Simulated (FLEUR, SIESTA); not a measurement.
A FLEUR input for a self-consistent single point of MgO (P1, 2 atoms in the cell) (DFT, PBE, all-electron FLAPW (FLEUR), scalar-relativistic valence):

Input of the input generator:

```
MgO FLAPW
&input film=f /
0.0000000000 2.0970000000 2.0970000000
2.0970000000 0.0000000000 2.0970000000
2.0970000000 2.0970000000 0.0000000000
1.8897261246
1.0 1.0 1.0

2
12 0.0018910000 -0.0076220000 0.0067860000
8 0.4981090000 0.5076220000 0.4932140000

&comp jspins=1 /
&kpt div1=11 div2=11 div3=11 /
&end /
```

```xml
<?xml version="1.0" encoding="UTF-8" standalone="no"?>
<fleurInput fleurInputVersion="0.39">
   <comment>
      MgO FLAPW                                                                                           
   </comment>
   <calculationSetup>
      <cutoffs Kmax="4.1" Gmax="16.4" GmaxXC="16.4" numbands="0"/>
      <scfLoop itmax="60" minDistance="0.00001" maxIterBroyd="40" imix="Anderson" alpha="0.05" precondParam="0.0" spinf="2.0"/>
      <coreElectrons ctail="T" frcor="F" kcrel="0" coretail_lmax="0"/>
      <xcFunctional name="pbe" relativisticCorrections="F"/>
      <magnetism jspins="1"/>
      <soc l_soc="F" theta="0.0" phi="0.0" spav="F"/>
      <expertModes spex="0" secvar="F"/>
      <geometryOptimization l_f="T" forcealpha="1.0" forcemix="BFGS" epsdisp="0.00001" epsforce="0.00001"/>
      <ldaU l_linMix="F" mixParam="0.05" spinf="1.0"/>
   </calculationSetup>
   <cell>
      <bzIntegration valenceElectrons="16.0" mode="hist" fermiSmearingEnergy="0.0001">
         <kPointListSelection listName="default-1"/>
         <!-- k-points included here -->
         <xi:include xmlns:xi="http://www.w3.org/2001/XInclude" href="kpts.xml"> </xi:include>
      </bzIntegration>
      <!-- symmetry operations included here -->
      <xi:include xmlns:xi="http://www.w3.org/2001/XInclude" href="sym.xml"> </xi:include>
      <bulkLattice scale="1.0">
         <bravaisMatrix>
            <row-1>    0.0000000000000000     3.9627556832861996     3.9627556832861996</row-1>
            <row-2>    3.9627556832861996     0.0000000000000000     3.9627556832861996</row-2>
            <row-3>    3.9627556832861996     3.9627556832861996     0.0000000000000000</row-3>
         </bravaisMatrix>
      </bulkLattice>
   </cell>
   <atomSpecies>
      <species name="Magnesium (Mg)" element="Mg" atomicNumber="12">
         <mtSphere radius="1.90" gridPoints="671" logIncrement="0.017"/>
         <atomicCutoffs lmax="8" lnonsphr="6"/>
         <electronConfig flipSpins="F">
            <coreConfig>(1s1/2)</coreConfig>
            <valenceConfig>(2s1/2) (2p1/2) (2p3/2) (3s1/2)</valenceConfig>
         </electronConfig>
         <energyParameters s="3" p="3" d="3" f="4"/>
         <lo type="SCLO" l="0" n="2" eDeriv="0"/>
         <lo type="SCLO" l="1" n="2" eDeriv="0"/>
      </species>
      <species name="Oxygen (O)" element="O" atomicNumber="8">
         <mtSphere radius="1.65" gridPoints="583" logIncrement="0.018"/>
         <atomicCutoffs lmax="6" lnonsphr="4"/>
         <electronConfig flipSpins="F">
            <coreConfig>(1s1/2)</coreConfig>
            <valenceConfig>(2s1/2) (2p1/2) (2p3/2)</valenceConfig>
            <stateOccupation state="(2p1/2)" spinUp="0.6666666666667" spinDown="0.6666666666667"/>
            <stateOccupation state="(2p3/2)" spinUp="1.3333333333333" spinDown="1.3333333333333"/>
         </electronConfig>
         <energyParameters s="2" p="2" d="3" f="4"/>
      </species>
   </atomSpecies>
   <atomGroups>
      <atomGroup species="Magnesium (Mg)">
         <relPos label="                   1">.0018910000 -.0076220000 .0067860000</relPos>
         <force calculate="T" relaxXYZ="TTT"/>
      </atomGroup>
      <atomGroup species="Oxygen (O)">
         <relPos label="                   2">.4981090000 -.4923780000 .4932140000</relPos>
         <force calculate="T" relaxXYZ="TTT"/>
      </atomGroup>
   </atomGroups>
   <output dos="F" band="F" slice="F">
      <checks vchk="F" cdinf="F"/>
      <bandDOS minEnergy="-.5*Htr" maxEnergy="0.5*Htr" sigma="0.015" storeEVData="T"/>
      <vacuumDOS vacdos="F" integ="F" star="F" nstars="0" locx1="0.0" locy1="0.0" locx2="0.0" locy2="0.0" nstm="0" tworkf="0.0"/>
      <unfoldingBand unfoldBand="F" supercellX="1" supercellY="1" supercellZ="1"/>
      <plotting iplot="0" polar="F">
         <plot TwoD="T" vec1="  1.0  0.0  0.0" vec2="  0.0  1.0  0.0" vec3="  0.0  0.0  1.0" zero="  0.0  0.0  0.0" file="plot"/>
      </plotting>
      <chargeDensitySlicing numkpt="0" minEigenval="0.0" maxEigenval="0.0" nnne="0" pallst="F"/>
      <specialOutput eonly="F"/>
      <magneticCircularDichroism mcd="F" energyLo="-10.0" energyUp="0.0"/>
   </output>
  <!-- We include the file relax.xml here to enable relaxations (see documentation) -->
  <xi:include xmlns:xi="http://www.w3.org/2001/XInclude" href="relax.xml"> <xi:fallback/> </xi:include>
</fleurInput>
```

### Question
Translate this input to SIESTA.

### Answer
This is the input that was run; spellings and numerical settings could be chosen otherwise.

```
# files in the folder: Mg.psml O.psml (PseudoDojo PBE standard)
SystemName  MgO
SystemLabel MgO

NumberOfAtoms                2
NumberOfSpecies              2
%block ChemicalSpeciesLabel
  1 12 Mg
  2 8 O
%endblock ChemicalSpeciesLabel
LatticeConstant              1.0 Ang
%block LatticeVectors
     0.000000000    2.097000000    2.097000000
     2.097000000    0.000000000    2.097000000
     2.097000000    2.097000000    0.000000000
%endblock LatticeVectors
AtomicCoordinatesFormat      Ang
%block AtomicCoordinatesAndAtomicSpecies
    -0.001753092    0.018195669   -0.012017907  1
     2.098753092    2.078804331    2.109017907  2
%endblock AtomicCoordinatesAndAtomicSpecies

XC.functional                GGA
XC.authors                   PBE
PAO.BasisSize                DZP
PAO.EnergyShift              0.01 Ry
MeshCutoff                   400 Ry
%block kgrid.MonkhorstPack
   11   0   0  0.0
    0  11   0  0.0
    0   0  11  0.0
%endblock kgrid.MonkhorstPack
OccupationFunction           FD
ElectronicTemperature        10 K

MaxSCFIterations             150
SCF.Mixer.Method             Broyden
SCF.Mixer.Weight             0.2
SCF.Mixer.History            6
SCF.DM.Tolerance             1.0E-05
Diag.ParallelOverK           true
WriteForces                  true
Charge.Mulliken              end
```

Basis, cutoffs, solver keys and any potentials are the target program's own. This input uses DFT, GGA PBE, numerical atomic orbitals DZP, PseudoDojo PBE standard norm-conserving potentials (rewritten from UPF to PSML).

The starting cell comes from a database of computed structures (which also holds hypothetical and non-ambient phases and stackings), without a prior relaxation at this level. Its atoms were displaced at random from the sites of space group no. 225.
